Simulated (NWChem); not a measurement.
```json
[
 {"": "A", "SMILES": "C=C(F)[SiH3]", "formula": "C2H5FSi", "geometry optimised at": "PBE0/def2-SVP"},
 {"": "B", "SMILES": "ClC(=C)[SiH3]", "formula": "C2H5ClSi", "geometry optimised at": "PBE0/def2-SVP"},
 {"": "C", "SMILES": "[SiH3]C(=C)I", "formula": "C2H5ISi", "geometry optimised at": "PBE0/def2-SVP"},
 {"": "D", "SMILES": "S[Te]OC", "formula": "CH4OSTe", "geometry optimised at": "PBE0/def2-SVP"}
]
```

Question: Rank by vertical ionisation energy (ΔSCF), lowest first, as NWChem gives it at PBE/def2-SVP; def2 core potentials past Kr. Flexible species stand in one conformer each, which need not be the lowest.

Answer: D (8.25 eV), C (8.99 eV), B (9.53 eV), A (9.78 eV)
